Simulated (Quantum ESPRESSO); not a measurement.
## Input and output of a self-consistent single point for Ir (Fm-3m, 1 atom in the cell) (Quantum ESPRESSO)

Method of the run: PBE, PseudoDojo standard norm-conserving (PBE) pseudopotentials (plane waves; Quantum ESPRESSO).

The input file:

```fortran
&CONTROL
 calculation = 'scf',
 outdir = './tmp',
 pseudo_dir = './',
 tprnfor = .true.,
 tstress = .true.,
/
&SYSTEM
 ibrav = 2,
 celldm(1) = 7.2202655770,
 nat = 1,
 ntyp = 1,
 ecutwfc = 70,
 occupations = 'smearing',
 smearing = 'gauss',
 degauss = 0.0073499,
/
&ELECTRONS
 conv_thr = 1.0e-11,
 mixing_beta = 0.7,
/
ATOMIC_SPECIES
Ir   192.2170  Ir.upf
ATOMIC_POSITIONS {crystal}
Ir    0.0000000000    0.0000000000    0.0000000000
K_POINTS {automatic}
15 15 15  0 0 0
```

Output (repeated stretches shortened):

```
     G-vector sticks info
     --------------------
     sticks:   dense  smooth     PW     G-vecs:    dense   smooth      PW
     Sum         499     499    163                 7391     7391    1363

     bravais-lattice index     =            2
     lattice parameter (alat)  =       7.2203  a.u.
     unit-cell volume          =      94.1021 (a.u.)^3
     number of atoms/cell      =            1
     number of atomic types    =            1
     number of electrons       =        17.00
     number of Kohn-Sham states=           13
     kinetic-energy cutoff     =      70.0000  Ry
     charge density cutoff     =     280.0000  Ry
     scf convergence threshold =      1.0E-11
     mixing beta               =       0.7000
     number of iterations used =            8  plain     mixing
     Exchange-correlation= PBE
                           (   1   4   3   4   0   0   0)

     crystal axes: (cart. coord. in units of alat)
               a(1) = (  -0.500000   0.000000   0.500000 )
               a(2) = (   0.000000   0.500000   0.500000 )
               a(3) = (  -0.500000   0.500000   0.000000 )

     reciprocal axes: (cart. coord. in units 2 pi/alat)
               b(1) = ( -1.000000 -1.000000  1.000000 )
               b(2) = (  1.000000  1.000000  1.000000 )
               b(3) = ( -1.000000  1.000000 -1.000000 )

     ./Ir.upf
     Pseudo is Norm-conserving + core correction, Zval = 17.0
     Using radial grid of 1310 points,  8 beta functions with:

     atomic species   valence    mass     pseudopotential
     Ir               17.00   192.21700     Ir( 1.00)

     48 Sym. Ops., with inversion, found

   Cartesian axes

     site n.     atom                  positions (alat units)
         1        Ir     tau(   1) = (   0.0000000   0.0000000   0.0000000  )

     number of k points=   120  Gaussian smearing, width (Ry)=  0.0073

     Number of k-points >= 100: set verbosity='high' to print them.

     Dense  grid:     7391 G-vectors     FFT dimensions: (  27,  27,  27)

     Initial potential from superposition of free atoms

     starting charge      16.9998, renormalised to      17.0000

     Self-consistent Calculation

     iteration #  1     ecut=    70.00 Ry     beta= 0.70
     Davidson diagonalization with overlap
     ethr =  1.00E-02,  avg # of iterations =  4.1

     Threshold (ethr) on eigenvalues was too large:
     Diagonalizing with lowered threshold

     Davidson diagonalization with overlap
     ethr =  9.58E-05,  avg # of iterations =  2.7

     total energy              =    -230.31325232 Ry
     estimated scf accuracy    <       0.01673748 Ry

     iteration #  2     ecut=    70.00 Ry     beta= 0.70
     Davidson diagonalization with overlap
     ethr =  9.85E-05,  avg # of iterations =  2.0

     total energy              =    -230.31743441 Ry
     estimated scf accuracy    <       0.00273224 Ry

     iteration #  3     ecut=    70.00 Ry     beta= 0.70
     Davidson diagonalization with overlap
     ethr =  1.61E-05,  avg # of iterations =  2.2

     total energy              =    -230.31804735 Ry
     estimated scf accuracy    <       0.00005672 Ry

   [... 2 blocks of this kind left out ...]

     iteration #  6     ecut=    70.00 Ry     beta= 0.70
     Davidson diagonalization with overlap
     ethr =  4.18E-10,  avg # of iterations =  2.0

     total energy              =    -230.31805687 Ry
     estimated scf accuracy    <          1.1E-10 Ry

     iteration #  7     ecut=    70.00 Ry     beta= 0.70
     Davidson diagonalization with overlap
     ethr =  6.58E-13,  avg # of iterations =  4.8

     End of self-consistent calculation

     Number of k-points >= 100: set verbosity='high' to print the bands.

     the Fermi energy is    26.4430 ev

!    total energy              =    -230.31805688 Ry
     estimated scf accuracy    <          4.0E-12 Ry
     smearing contrib. (-TS)   =      -0.00037089 Ry
     internal energy E=F+TS    =    -230.31768598 Ry

     The total energy is F=E-TS. E is the sum of the following terms:
     one-electron contribution =     -31.81331074 Ry
     hartree contribution      =      28.77454885 Ry
     xc contribution           =     -43.76418695 Ry
     ewald contribution        =    -183.51473714 Ry

     convergence has been achieved in   7 iterations

     Forces acting on atoms (cartesian axes, Ry/au):

     atom    1 type  1   force =     0.00000000    0.00000000    0.00000000

     Total force =     0.000000     Total SCF correction =     0.000000

          total   stress  (Ry/bohr**3)                   (kbar)     P=      140.39
   0.00095434   0.00000000   0.00000000          140.39        0.00        0.00
   0.00000000   0.00095434  -0.00000000            0.00      140.39       -0.00
   0.00000000  -0.00000000   0.00095434            0.00       -0.00      140.39

   JOB DONE.
```

The run converged in 7 iterations.

The starting cell has typed, rounded lattice constants, without a prior relaxation at this level. Its lattice was rescaled by up to half a per cent. Spin polarisation is off. With a pressure of about 14 GPa the cell is away from its equilibrium volume at this level.
